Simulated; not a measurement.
Worked sum: formation energy of C19(NF)4 (P-43n) from the elements

We look at the formation energy of C19(NF)4 (P-43n) from the elements. Reaction: 19 C (graphite) + 2 F2 (gas) + 2 N2 (gas) → C19(NF)4 (P-43n). Negative: the products are lower in energy. The value is per atom of the solid.

C19(NF)4 (P-43n), 54 atoms in the cell; this is a structure built by hand that this text hasn't matched to a measured one. Conventional cell: a = 6.7201 Å, b = 6.7201 Å, c = 6.7201 Å, α = 90.00°, β = 90.00°, γ = 90.00°.

Setting: static, neutral cells (PAW) whose structures rest at the PBE+D3(BJ) level. The program runs with its default PAW set. Other levels take these structures. The lattices are those relaxed with PBE+D3(BJ), so at other levels the solids can be strained. Larger cells are relaxed from a start prepared with the learned potential CHGNet, on a coarser mesh till forces fall under 0.03 eV/Å, which some starts already meet.

Total energies of the cells in eV, at zero smearing width. They compare only within one column; the weights balance every element.

```tsv
cell	atoms	weight	r2SCAN+D4
C19(NF)4 (P-43n)	54	+1	-19095.33820
C (graphite)	4	−19/2	-1006.96431
F2 (gas)	2	−4	-1613.70644
N2 (gas)	2	−4	-769.62015
```

r2SCAN+D4: (-19095.33820) − 19/2 × (-1006.96431) − 4 × (-1613.70644) − 4 × (-769.62015) = 4.129 eV; dividing by 54 atoms gives 0.08 eV/atom.

What follows from the r2SCAN+D4 value: A formula unit of C19(NF)4 has 27 atoms, so it forms with 0.0765 × 27 = 2.066 eV, or 199.3 kJ/mol at 96.485 kJ/mol per eV.
